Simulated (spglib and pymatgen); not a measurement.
**NaSrHfNbO6 in F-43m**

Space group F-43m (No. 216); a = b = c = 8.1618 Å, α = β = γ = 90.00°

```json
[
 {"atom": "Na", "site": "4d", "symmetry": "-43m", "x": "0.7500", "y": "0.7500", "z": "0.7500"},
 {"atom": "Sr", "site": "4c", "symmetry": "-43m", "x": "0.2500", "y": "0.2500", "z": "0.2500"},
 {"atom": "Hf", "site": "4a", "symmetry": "-43m", "x": "0.0000", "y": "0.0000", "z": "0.0000"},
 {"atom": "Nb", "site": "4b", "symmetry": "-43m", "x": "0.5000", "y": "0.5000", "z": "0.5000"},
 {"atom": "O", "site": "24f", "symmetry": "2.mm", "x": "0.0000", "y": "0.0000", "z": "0.2537"}
]
```

**Question.** What layers does a cut along (211) meet, and what is the surface unit cell?

**Answer.** Surface mesh 5.771 Å × 14.137 Å, angle 90.0°, area 81.59 Å². The stacking repeats (up to a lateral shift) every 1.666 Å. Layers (atoms within 0.1 Å grouped), per mesh:

```tsv
layer	height (Å)	atoms	formal charge	gap to next (Å)
1	0.02	O2 Hf Nb Sr Na	+8	0.83
2	0.86	O4	-8	0.83
```

With formal charges Na +1, Sr +2, Hf +4, Nb +5, O -2: every repeat unit of whole layers carries a dipole, Tasker type III (polar); the ideal cut needs charge compensation.

Coordinates from mp-1521941 of the Materials Project (computed, not measured). By spglib and pymatgen, symprec 0.01 Å.
